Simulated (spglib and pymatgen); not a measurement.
Simulated powder pattern, Cu Kα, λ = 1.54184 Å (kinematic, ideal powder, no thermal factors, no anomalous dispersion; the 14 strongest lines at most, above 1 %, up to 2θ = 90°):

| 2θ (°) | I/Imax (%) |
|---|---|
| 10.94 | 25 |
| 31.70 | 75 |
| 31.77 | 76 |
| 32.15 | 73 |
| 32.20 | 73 |
| 32.21 | 93 |
| 33.00 | 100 |
| 44.84 | 50 |
| 46.14 | 48 |
| 47.42 | 44 |
| 56.79 | 14 |
| 57.85 | 14 |
| 57.89 | 14 |
| 58.70 | 14 |

Task: To which candidate does the pattern belong?
(A) SrCoO3, Pm-3m (No. 221), a = b = c = 3.8851 Å, α = β = γ = 90.00°
(B) Sr(AsO3)2, P6₃/mcm (No. 193), a = b = 4.8743 Å, c = 10.9027 Å, α = β = 90.00°, γ = 120.00°
(C) Sr4Ti3O10, I4/mmm (No. 139), a = b = 3.9107 Å, c = 28.1832 Å, α = β = γ = 90.00°
(D) Sr2Co2O5, P1 (No. 1), a = 5.4302 Å, b = 5.5598 Å, c = 8.9435 Å, α = 107.50°, β = 107.21°, γ = 91.47°

Result: D, Sr2Co2O5, P1 (No. 1), a = 5.4302 Å, b = 5.5598 Å, c = 8.9435 Å, α = 107.50°, β = 107.21°, γ = 91.47°

Other candidates: Sr(AsO3)2, DFT-relaxed, Materials Project mp-983061; SrCoO3, DFT-relaxed, Materials Project mp-505766; Sr4Ti3O10, DFT-relaxed, Materials Project mp-31213.

Coordinates from mp-556076 of the Materials Project (computed, not measured). Worked out with spglib and pymatgen to 0.01 Å.
